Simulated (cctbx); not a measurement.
# Occupancies in Ca2FeWS6

Cell a = 6.5540 Å, b = 6.9420 Å, c = 11.5140 Å, α = 90.00°, β = 124.34°, γ = 90.00°; space group P2_1/c (no. 14); nominal formula Ca2FeWS6.

Simulated single-crystal data (cctbx): Ga Kα, λ = 1.3414 Å, to d = 0.8 Å, 80 % of the full sphere, strongest reflection 20000 counts, noise from counting, a 4 % proportional error and a noise floor of 2 counts (s.d.); no absorption.

With every site full:

```text
Rint 0.033, 881 unique reflections to 0.80 A
cycle     R1     wR2    GooF  max shift (A)
   1  0.0887  0.2472   6.325   0.00159
   2  0.0219  0.0619   1.583   0.00003
final R1 0.0220 wR2 0.0619 GooF 1.583  parameters 48  data/parameter 18.4
atom        x        y        z      Ueq    occ   su(xyz)  su(Uiso or U11)
W1     0.00000  0.00000  0.50000   0.0139  1.000  0.00000  0.0002
Fe1    0.50000  0.00000  0.00000   0.0213  1.000  0.00000  0.0006
Ca1    0.73369  0.06465  0.74865   0.0219  1.000  0.00018  0.0005
S1     0.13245  0.96780  0.73996   0.0253  1.000  0.00025  0.0006
S2     0.66220  0.19960  0.45050   0.0219  1.000  0.00021  0.0005
S3     0.23690  0.28491  0.56016   0.0313  1.000  0.00025  0.0007
difference map: max 0.80 min -1.33 rms 0.18
Q1    0.0000  0.0000  0.5000    2    0.80  0.00 A from W1
Q2    0.1485  0.0156  0.8857    4    0.59  1.65 A from S1
Q3    0.0692  0.6688  0.2238    4    0.45  1.01 A from S1
Q4    0.0337  0.1820  0.3282    4    0.42  1.38 A from S1
Q5    0.3312  0.6136  0.8905    4    0.42  1.45 A from Ca1
Q6    0.2259  0.6464  0.8877    4    0.42  1.61 A from S2
```

With the occupancies of the suspect sites free, each still typed as its main element:

```text
Rint 0.033, 881 unique reflections to 0.80 A
cycle     R1     wR2    GooF  max shift (A)
   1  0.0988  0.2602   6.663   0.00067
  10  0.0151  0.0378   0.969   0.00002
final R1 0.0151 wR2 0.0378 GooF 0.968  parameters 49  data/parameter 18.0
atom        x        y        z      Ueq    occ   su(xyz)  su(Uiso or U11)
W1     0.00000  0.00000  0.50000   0.0145  1.000  0.00000  0.0001
Fe1    0.50000  0.00000  0.00000   0.0218  1.000  0.00000  0.0003
Ca1    0.73370  0.06461  0.74867   0.0227  1.000  0.00011  0.0003
S1     0.13247  0.96792  0.73994   0.0259  1.000  0.00015  0.0004
S2     0.66190  0.19947  0.45048   0.0224  1.000  0.00013  0.0003
S3     0.23699  0.28498  0.56027   0.0228  0.846  0.00016  0.0005
su of occupancy S3: 0.004
difference map: max 0.58 min -0.43 rms 0.12
Q1    0.1510  0.0139  0.8862    4    0.59  1.65 A from S1
Q2    0.4663  0.2300  0.4304    4    0.41  1.19 A from S2
Q3    0.0622  0.6704  0.2222    4    0.40  1.03 A from S1
Q4    0.2284  0.0050  0.3116    4    0.40  0.99 A from Ca1
Q5    0.0425  0.1756  0.3323    4    0.38  1.39 A from S1
Q6    0.0380  0.6270  0.3460    4    0.36  1.78 A from S1
```

**Question.** What is the disorder?

X-rays count electrons. S3 refines to 0.846(0.004), or 13.5 electrons; the site truly holds 0.85 S, 13.6 electrons, which is 0.850 of S. A value under 1 can't tell vacancies from a lighter guest, and one over 1 needs a heavier guest; chemistry or a second radiation must settle which. Occupancy correlates with U and the scale, so the match is approximate.

Freeing them takes R1 from 0.0220 to 0.0151 and GooF from 1.58 to 0.97.

This is a model crystal, built by substitution and not relaxed, with assumed displacement parameters.

Measured cost of the runs behind these results (cctbx, Ca2FeWS6), all on 1 thread of Arm Neoverse V2, shared host:

| run | wall time |
| --- | --- |
| refinement (altered settings) | 0.47 s |
| refinement | 0.96 s |

[Middle refinement cycles are left out of these outputs.]

[Logs are printed without paths, hosts, clocks, repeated set-up lines and the standing remarks that a program may print on its own settings, such as how far it seeks lower states.]
